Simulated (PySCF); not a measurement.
Gas-phase reaction: 3 InBr + O ⇌ In2O + InBr3

Computed with PySCF and rigid-rotor harmonic-oscillator thermochemistry at 1 bar. † marks an energy on the PBE0/def2-TZVP geometry and frequencies; other levels use their own. MP2 and CCSD(T) freeze the core. Open shells (unrestricted): O (multiplicity 3); the rest are closed-shell singlets. Spin-orbit splitting is ignored; it lowers the true energy and changes the entropy of O. In: scalar-relativistic def2 core potential, no spin-orbit coupling. Br: all electrons, no relativistic terms. MP2 isn't extrapolated to the basis-set limit. CCSD(T) isn't extrapolated to the basis-set limit. Warning, large T1 diagnostic: In2O (CCSD(T)/def2-TZVPP†).

PBE/def2-SVP gives ΔH°(298 K) = -439 kJ.

Task: What do MP2/def2-SVP†, PBE/def2-TZVP†, CCSD(T)/def2-TZVPP† give?

Result: MP2/def2-SVP†: -461 kJ; PBE/def2-TZVP†: -441 kJ; CCSD(T)/def2-TZVPP†: -426 kJ. For scale, ΔH°(298 K) is -439 kJ at this level, -436 kJ at ωB97M-V/def2-TZVP†, and runs from -689 to -175 kJ over the 18 levels computed († marks an energy on the PBE0/def2-TZVP geometry).
